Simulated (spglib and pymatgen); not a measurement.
Y5Zr3(Ni4As3)4 in P-62m

Space group P-62m (No. 189); a = 12.8368 Å, b = 12.8368 Å, c = 3.9394 Å, α = 90.00°, β = 90.00°, γ = 120.00°

| atom | site | symmetry | x | y | z |
|---|---|---|---|---|---|
| Y | 3g | m2m | 0.1822 | 0.1822 | 0.5000 |
| Y | 2c | -6.. | 0.3333 | 0.6667 | 0.0000 |
| Zr | 3f | m2m | 0.0000 | 0.4377 | 0.0000 |
| Ni | 3g | m2m | 0.7230 | 0.7230 | 0.5000 |
| Ni | 6j | m.. | 0.1821 | 0.3747 | 0.0000 |
| Ni | 6k | m.. | 0.1210 | 0.6395 | 0.5000 |
| Ni | 1a | -62m | 0.0000 | 0.0000 | 0.0000 |
| As | 3f | m2m | 0.0000 | 0.1782 | 0.0000 |
| As | 6k | m.. | 0.1719 | 0.4794 | 0.5000 |
| As | 3f | m2m | 0.0000 | 0.6451 | 0.0000 |

Q: Expand the sites to the full conventional cell.

A: 36 atoms, in fractional coordinates:

```csv
atom,x,y,z
Y,0.0000,0.8178,0.5000
Y,0.1822,0.1822,0.5000
Y,0.8178,0.0000,0.5000
Y,0.3333,0.6667,0.0000
Y,0.6667,0.3333,0.0000
Zr,0.0000,0.4377,0.0000
Zr,0.4377,0.0000,0.0000
Zr,0.5623,0.5623,0.0000
Ni,0.0000,0.2770,0.5000
Ni,0.2770,0.0000,0.5000
Ni,0.7230,0.7230,0.5000
Ni,0.1821,0.3747,0.0000
Ni,0.1926,0.8179,0.0000
Ni,0.3747,0.1821,0.0000
Ni,0.6253,0.8074,0.0000
Ni,0.8074,0.6253,0.0000
Ni,0.8179,0.1926,0.0000
Ni,0.1210,0.6395,0.5000
Ni,0.3605,0.4815,0.5000
Ni,0.4815,0.3605,0.5000
Ni,0.5185,0.8790,0.5000
Ni,0.6395,0.1210,0.5000
Ni,0.8790,0.5185,0.5000
Ni,0.0000,0.0000,0.0000
As,0.0000,0.1782,0.0000
As,0.1782,0.0000,0.0000
As,0.8218,0.8218,0.0000
As,0.1719,0.4794,0.5000
As,0.3075,0.8281,0.5000
As,0.4794,0.1719,0.5000
As,0.5206,0.6925,0.5000
As,0.6925,0.5206,0.5000
As,0.8281,0.3075,0.5000
As,0.0000,0.6451,0.0000
As,0.3549,0.3549,0.0000
As,0.6451,0.0000,0.0000
```

Structure: Materials Project mp-1203300, relaxed with DFT. (spglib and pymatgen; tolerance 0.01 Å.)
